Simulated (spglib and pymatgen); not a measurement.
Space group Pnma (No. 62); a = 5.5753 Å, b = 7.7825 Å, c = 5.4793 Å, α = 90.00°, β = 90.00°, γ = 90.00°

```json
[
 {"atom": "Pr", "site": "4c", "symmetry": ".m.", "x": "0.0444", "y": "0.2500", "z": "0.9901"},
 {"atom": "Mn", "site": "4b", "symmetry": "-1", "x": "0.0000", "y": "0.0000", "z": "0.5000"},
 {"atom": "O", "site": "8d", "symmetry": "1", "x": "0.2101", "y": "0.5412", "z": "0.2157"},
 {"atom": "O", "site": "4c", "symmetry": ".m.", "x": "0.4843", "y": "0.2500", "z": "0.0766"}
]
```

All O atoms are moved by 0.15 Å along [100], the rest is kept.

Q: Which space group has the crystal after this change?

A: Orthorhombic, point group mm2 (order 4, from 8), Pearson symbol oP20. Geometry alone; nothing is said of energy. Sites in one of the equivalent settings:

Space group Pmc2₁ (No. 26); a = 7.7825 Å, b = 5.4793 Å, c = 5.5753 Å, α = β = γ = 90.00°

```
atom  site  symmetry       x       y       z
----  ----  --------  ------  ------  ------
Pr      2b       m..  0.5000  0.2401  0.4556
Pr      2a       m..  0.0000  0.7401  0.0444
Mn      4c         1  0.2500  0.2500  0.0000
O       4c         1  0.2088  0.4657  0.3168
O       4c         1  0.2912  0.0343  0.7370
O       2a       m..  0.0000  0.1734  0.0112
O       2b       m..  0.5000  0.3266  0.0427
```

Coordinates from mp-22564 of the Materials Project (computed, not measured). (spglib and pymatgen; tolerance 0.01 Å.)
